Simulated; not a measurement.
DFT, LDA, plane waves, the program's default PAW files: AlOs, long cell, atoms displaced (from the phase in space group 221, mp-875) (Al12Os12), 24 atoms. Basis and mesh were picked for this test and aren't claimed converged.

| Property | Value |
|---|---|
| cell | 3.00, 3.00, 35.97 Å; 90, 90, 90° |
| distance to the nearest atom | 2.50 to 2.59 Å |
| task | single point |
| k mesh | 6×6×1 |
| hamiltonian.xc | lda |
| kind of files | paw |
| scf.occupations.method | gaussian |
| scf.occupations.width | 0.1 eV |
| scf.initial_density.chi_scale | 0.1 |
| output.forces | true |
| binding of workers (--pin) | off |
| k-point pools (--kpoint-pools) | 1 |
| memory maximum (--max-ram) | 8GiB |
| accuracy | medium (default) |
| basis.precision | auto (default) |
| basis.xc_grid | 1 (default) |
| scf.eigensolver.kind | auto (default) |
| scf.convergence.dr2_threshold | 3.23323e-07 (default) |
| scf.lower_state_search | light (default) |
| k-points after symmetry | 20 |
| bands at the start | 138 |
| electrons | 228 |
| plane waves at Γ | 6161 |
| cutoff (eV) | 420 |
| FFT grid | 24×24×243 |
| symmetry operations | 1 |

Settings of this run: scf.mixing.algorithm = auto, scf.mixing.preconditioner = local_kerker, scf.algorithm = auto; 4 threads.

| iteration | dr2 (eV) | Hψ |
|---|---|---|
| 1 | 7.35e0 | 9574 |
| 2 | 2.53e2 | 3363 |
| 3 | 3.97e2 | 5436 |
| 4 | 1.11e2 | 5820 |
| 5 | 2.50e2 | 5549 |
| 6 | 4.31e1 | 4664 |
| 7 | 3.25e0 | 3173 |
| 8 | 7.09e-1 | 2655 |
| 9 | 8.25e-1 | 2655 |
| 10 | 9.79e-2 | 2512 |
| 11 | 2.16e-2 | 2463 |
| 12 | 1.14e-1 | 2463 |
| 13 | 2.83e-2 | 2463 |
| 14 | 7.66e-3 | 2541 |
| 15 | 3.49e-3 | 2535 |
| 16 | 2.38e-4 | 2463 |
| 17 | 9.54e-5 | 2676 |
| 18 | 4.09e-5 | 2463 |
| 19 | 4.31e-5 | 2463 |
| 20 | 1.73e-5 | 2463 |
| 21 | 1.65e-5 | 2463 |
| 22 | 3.04e-7 | 7568 |

It converged after 22 SCF iterations.

The cycle is slow. Which setting should be changed?

Several could match; the one computed here: scf.mixing.preconditioner = ldos (8 SCF iterations) or scf.mixing.preconditioner = auto (default) (9 SCF iterations), all else kept. The other changes of this size gave: scf.mixing.preconditioner = kerker (13); scf.mixing.preconditioner = kerker_dos (14); scf.mixing.preconditioner = none (45). In that run the program took: scf.mixing.algorithm MSR1, scf.eigensolver.kind band_cg, --slots 4. The first change moves the result by: energy under 0.001 meV/atom, forces (largest component) 0.28 meV/Å. Counts are of single runs.

Keys are those of the program.
